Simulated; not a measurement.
The lowest singlet and triplet of H4Si2 (SMILES [SiH2]=[SiH2]); geometries from B3LYP-D3(BJ)/def2-TZVP, each state relaxed from the structure named, with no frequency check.
Singlet (charge 0, multiplicity 1):
```xyz
6

Si    -1.063    -0.034     0.183
Si     1.063     0.034    -0.183
H     -1.879     1.172    -0.074
H     -1.802    -1.286    -0.083
H      1.879    -1.172     0.074
H      1.802     1.286     0.083
```
Triplet (charge 0, multiplicity 3):
| atom | x (Å) | y (Å) | z (Å) |
|---|---|---|---|
| Si | -1.1413 | -0.2068 | -0.0705 |
| Si | 1.1423 | 0.2069 | -0.0507 |
| H | -1.9424 | 1.0251 | -0.2825 |
| H | -1.6884 | -0.9463 | 1.1007 |
| H | 1.9470 | -1.0244 | -0.2526 |
| H | 1.6696 | 0.9432 | 1.1317 |

A positive gap puts the triplet lower; no zero-point energy. R- takes a restricted singlet. U- takes an unrestricted singlet (broken symmetry where lower, unprojected). The triplet is unrestricted in single-reference levels. Active spaces average the two states.

Correlated levels freeze the cores.

Codes used: unnamed code (Gaussian orbitals). Values without a source in brackets are computed.

Task: Predict the gap E(singlet) − E(triplet), adiabatic from R-wB97M-V/def2-TZVPP.

Result: -98 kJ/mol

The program is an electronic-structure code.
